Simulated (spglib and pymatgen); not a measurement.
## Na$_{2}$H$_{4}$Pd in I4/mmm

Space group I4/mmm (No. 139); a = b = 5.2739 Å, c = 6.4864 Å, α = β = γ = 90.00°

| atom | site | symmetry | x | y | z |
|---|---|---|---|---|---|
| Na | 4d | -4m2 | 0.0000 | 0.5000 | 0.2500 |
| H | 8h | m.2m | 0.2202 | 0.2202 | 0.0000 |
| Pd | 2a | 4/mmm | 0.0000 | 0.0000 | 0.0000 |

All Pd atoms are moved by 0.15 Å along [110], the rest is kept.

Give the symmetry of the changed crystal and its independent sites.

Orthorhombic, point group mm2 (order 4, from 16), Pearson symbol oF28. Sites in one of the equivalent settings:

Space group Fmm2 (No. 42); a = 6.486 Å, b = 7.458 Å, c = 7.458 Å, α = 90.00°, β = 90.00°, γ = 90.00°

| atom | site | symmetry | x | y | z |
|---|---|---|---|---|---|
| Na | 8b | ..2 | 0.2500 | 0.2500 | 0.2500 |
| H | 4a | mm2 | 0.0000 | 0.0000 | 0.7798 |
| H | 4a | mm2 | 0.0000 | 0.0000 | 0.2202 |
| H | 8c | m.. | 0.0000 | 0.2202 | 0.0000 |
| Pd | 4a | mm2 | 0.0000 | 0.0000 | 0.9799 |

Structure: Materials Project mp-643260, relaxed with DFT. Worked out with spglib and pymatgen to 0.01 Å.
